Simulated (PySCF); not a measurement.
Computed with B3LYP-D3(BJ)/def2-TZVP // PBE0-D4/def2-SVP (PySCF). All species are isolated molecules in the gas phase. B3LYP has the VWN-RPA correlation part, as in Gaussian. Delta-SCF ions had no search for a lower state. Excitations are Tamm–Dancoff values on a coarser integration grid. The basis has no diffuse functions, so Rydberg states are missing or too high.

Reference species (SMILES): `O=C1CC=CC=N1` (neutral, multiplicity 1).

The HOMO comes out as -7.04 eV, the vertical ionisation energy (Delta-SCF) comes out as 9.25 eV and the LUMO comes out as -2.66 eV. The T1 excitation (TDA) is 2.72 eV.

Changed species: `c1c(=O)[nH]ccc1`.

Problem. What does the change do to the HOMO, vertical ionisation energy (Delta-SCF), LUMO and T1 excitation (TDA)?

Solution. the HOMO increases by 0.77 eV, to -6.27 eV; the vertical ionisation energy (Delta-SCF) falls by 0.85 eV, to 8.40 eV; the LUMO rises by 1.18 eV, to -1.48 eV; the T1 excitation (TDA) goes up by 0.25 eV, to 2.97 eV.
